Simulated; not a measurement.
Subject: the energy of the reaction between neutral defects in AlN (wurtzite, P6₃mc). Reaction: cell B + Al (fcc) → cell A. The sign is products less reactants.

Cell A: a supercell of 72 sites of AlN (wurtzite, P6₃mc) with Zn off the lattice sites (3 N at 2.02 Å and 6 Al at 2.29–2.39 Å); spin state with PBE: run without spin, k-point mesh 3×3×2.
```
CELL_PARAMETERS angstrom
      9.39063     0.00000     0.00000
     -4.69532     8.13253     0.00000
      0.00000     0.00000    10.03608
ATOMIC_POSITIONS crystal
  Al 0.22013 0.10693 0.24841
  Al 0.10547 0.21940 0.48594
  N  0.22107 0.10881 0.43773
  N  0.10675 0.22004 0.20094
  Al 0.22685 0.12037 0.72583
  Al 0.09568 0.21451 0.01606
  N  0.22136 0.10938 0.96294
  N  0.09541 0.21437 0.67073
  Al 0.22013 0.44654 0.24841
  Al 0.11069 0.55597 0.49859
  N  0.22107 0.44559 0.43773
  N  0.10924 0.55743 0.19240
  Al 0.22685 0.43981 0.72583
  Al 0.10957 0.55709 0.00186
  N  0.22136 0.44531 0.96294
  N  0.11173 0.55494 0.68975
  Al 0.22228 0.77780 0.25103
  Al 0.11069 0.88805 0.49859
  N  0.22333 0.77833 0.44111
  N  0.10924 0.88514 0.19240
  Al 0.22250 0.77792 0.74887
  Al 0.10957 0.88581 0.00186
  N  0.22146 0.77740 0.93961
  N  0.11173 0.89012 0.68975
  Al 0.55868 0.10799 0.25033
  Al 0.44727 0.21940 0.48594
  N  0.55893 0.10774 0.43634
  N  0.44662 0.22004 0.20094
  Al 0.55605 0.11062 0.74630
  Al 0.45216 0.21451 0.01606
  N  0.55628 0.11039 0.93875
  N  0.45230 0.21437 0.67073
  Al 0.55974 0.44654 0.24841
  Al 0.44727 0.56120 0.48594
  N  0.55786 0.44559 0.43773
  N  0.44662 0.55991 0.20094
  Al 0.54630 0.43981 0.72583
  Al 0.45216 0.57099 0.01606
  N  0.55728 0.44531 0.96294
  N  0.45230 0.57126 0.67073
  Al 0.55868 0.78403 0.25033
  Al 0.44537 0.88935 0.50054
  N  0.55893 0.78453 0.43634
  N  0.44346 0.88839 0.18713
  Al 0.55605 0.77877 0.74630
  Al 0.44336 0.88835 0.99712
  N  0.55628 0.77922 0.93875
  N  0.44443 0.88888 0.69094
  Al 0.88264 0.10799 0.25033
  Al 0.77731 0.22129 0.50054
  N  0.88214 0.10774 0.43634
  N  0.77827 0.22321 0.18713
  Al 0.88790 0.11062 0.74630
  Al 0.77832 0.22330 0.99712
  N  0.88745 0.11039 0.93875
  N  0.77778 0.22224 0.69094
  Al 0.88886 0.44439 0.25103
  Al 0.77861 0.55597 0.49859
  N  0.88834 0.44334 0.44111
  N  0.78153 0.55743 0.19240
  Al 0.88875 0.44417 0.74887
  Al 0.78085 0.55709 0.00186
  N  0.88927 0.44521 0.93961
  N  0.77655 0.55494 0.68975
  Al 0.88886 0.77780 0.25103
  Al 0.77731 0.88935 0.50054
  N  0.88834 0.77833 0.44111
  N  0.77827 0.88839 0.18713
  Al 0.88875 0.77792 0.74887
  Al 0.77832 0.88835 0.99712
  N  0.88927 0.77740 0.93961
  N  0.77778 0.88888 0.69094
  Zn 0.33333 0.33333 0.87582
```

Cell B: a supercell of 72 sites of AlN (wurtzite, P6₃mc) with Zn on an Al site (4 N at 2.02–2.03 Å); partly filled levels (a metallic host or states in the gap) with PBE; an odd number of electrons; spin state with PBE: net moment 1.0 μB a cell, k-point mesh 3×3×2.
```
CELL_PARAMETERS angstrom
      9.39063     0.00000     0.00000
     -4.69532     8.13253     0.00000
      0.00000     0.00000    10.03608
ATOMIC_POSITIONS crystal
  Al 0.22218 0.11103 0.24941
  Al 0.11086 0.22143 0.50007
  N  0.22211 0.11088 0.44033
  N  0.11084 0.22142 0.18965
  Al 0.22222 0.11111 0.74966
  Al 0.11068 0.22157 0.99950
  N  0.22212 0.11091 0.94018
  N  0.11100 0.22205 0.69066
  Al 0.22179 0.44423 0.24810
  Al 0.11086 0.55610 0.50007
  N  0.20981 0.43824 0.43654
  N  0.11084 0.55609 0.18965
  Al 0.22104 0.44385 0.75087
  Al 0.11068 0.55577 0.99950
  N  0.22084 0.44376 0.94174
  N  0.11100 0.55562 0.69066
  Al 0.22218 0.77782 0.24941
  Al 0.11111 0.88889 0.49948
  N  0.22211 0.77789 0.44033
  N  0.11111 0.88889 0.19033
  Al 0.22222 0.77778 0.74966
  Al 0.11111 0.88889 0.99968
  N  0.22212 0.77788 0.94018
  N  0.11111 0.88889 0.69023
  Al 0.55545 0.11106 0.24962
  Al 0.44390 0.22143 0.50007
  N  0.55543 0.11105 0.44030
  N  0.44391 0.22142 0.18965
  Al 0.55570 0.11118 0.74958
  Al 0.44423 0.22157 0.99950
  N  0.55576 0.11121 0.94012
  N  0.44438 0.22205 0.69066
  Al 0.55577 0.44423 0.24810
  Zn 0.44444 0.55556 0.50112
  N  0.56176 0.43824 0.43654
  N  0.44444 0.55556 0.18937
  Al 0.55615 0.44385 0.75087
  Al 0.44444 0.55556 0.99816
  N  0.55624 0.44376 0.94174
  N  0.44444 0.55556 0.70334
  Al 0.55577 0.77821 0.24810
  Al 0.44390 0.88914 0.50007
  N  0.56176 0.79019 0.43654
  N  0.44391 0.88916 0.18965
  Al 0.55615 0.77896 0.75087
  Al 0.44423 0.88932 0.99950
  N  0.55624 0.77916 0.94174
  N  0.44438 0.88900 0.69066
  Al 0.88894 0.11106 0.24962
  Al 0.77778 0.22222 0.49937
  N  0.88895 0.11105 0.44030
  N  0.77778 0.22222 0.19047
  Al 0.88882 0.11118 0.74958
  Al 0.77778 0.22222 0.99972
  N  0.88879 0.11121 0.94012
  N  0.77778 0.22222 0.69015
  Al 0.88894 0.44455 0.24962
  Al 0.77857 0.55610 0.50007
  N  0.88895 0.44457 0.44030
  N  0.77858 0.55609 0.18965
  Al 0.88882 0.44430 0.74958
  Al 0.77843 0.55577 0.99950
  N  0.88879 0.44424 0.94012
  N  0.77795 0.55562 0.69066
  Al 0.88897 0.77782 0.24941
  Al 0.77857 0.88914 0.50007
  N  0.88912 0.77789 0.44033
  N  0.77858 0.88916 0.18965
  Al 0.88889 0.77778 0.74966
  Al 0.77843 0.88932 0.99950
  N  0.88909 0.77788 0.94018
  N  0.77795 0.88900 0.69066
```

Reference: Al (fcc, Fm-3m), 1 atom in the cell, k-point mesh 26×26×26 on the run's own vectors. Conventional cell: a = b = c = 4.0416 Å, α = β = γ = 90.00°.

All numbers come from an electronic-structure code, plane waves with PAW, the program's default PAW set, cutoff 420 eV. The structures are at rest with PBE, within the held lattices. Neutral cells; Fermi-Dirac smearing of at most 0.10 eV in the solids, energies taken to zero width. Larger cells are relaxed from a start prepared with the learned potential CHGNet, on a coarser mesh till forces fall under 0.03 eV/Å, which some starts already meet. A dispersion term (D3(BJ), or D4 for r2SCAN) was computed beside these levels and is taken off wherever the name lacks it. Static lattices, no vibrational contributions. The structures are the rest points that the relaxations reached, not proven lowest. Spin states are those reached from the starting moments, not proven ground states. Values are for these cell sizes. Cell A has symmetry P3m1 within 0.02 Å and got no random move, so less symmetric positions, which may lie lower, weren't tried.

Q: What value does PBE give?

A: 3.96 eV, for cell B + Al (fcc) → cell A.
